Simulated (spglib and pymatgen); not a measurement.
Film: LaGa2Ni, Cmmm (No. 65), a = 4.2350 Å, b = 17.5261 Å, c = 4.2433 Å, α = β = γ = 90.00°.

Substrate: CaF2, Fm-3m (No. 225), a = b = c = 5.5160 Å, α = β = γ = 90.00°; face (110).

Q: Find a small coincidence cell for low-index faces of LaGa2Ni on CaF2 (110), and its misfit.

A: This is not unique; one that fits is lattice matching after Zur and McGill, cells up to 250 Å², about 3 % in length and 1 % in angle, strain as put on the film; geometry alone, chemistry at the interface ignored.

```json
[
 {"film face": "(100)", "film meshes": "none", "substrate meshes": "–", "area (Å²)": "–", "side 1 (Å)": "–", "side 2 (Å)": "–", "angle (°)": "–", "strain 1 (%)": "–", "strain 2 (%)": "–"},
 {"film face": "(010)", "film meshes": "none", "substrate meshes": "–", "area (Å²)": "–", "side 1 (Å)": "–", "side 2 (Å)": "–", "angle (°)": "–", "strain 1 (%)": "–", "strain 2 (%)": "–"},
 {"film face": "(001)", "film meshes": "none", "substrate meshes": "–", "area (Å²)": "–", "side 1 (Å)": "–", "side 2 (Å)": "–", "angle (°)": "–", "strain 1 (%)": "–", "strain 2 (%)": "–"},
 {"film face": "(110)", "film meshes": "6", "substrate meshes": "11", "area (Å²)": "236.7", "side 1 (Å)": "12.94", "side 2 (Å)": "18.29", "angle (°)": "90.0", "strain 1 (%)": "+1.6", "strain 2 (%)": "+1.5"}
]
```

CaF2: Coordinates from mp-2741 of the Materials Project (computed, not measured).

Structure: Materials Project mp-1079217, relaxed with DFT. Analysis: spglib and pymatgen, 0.01 Å.
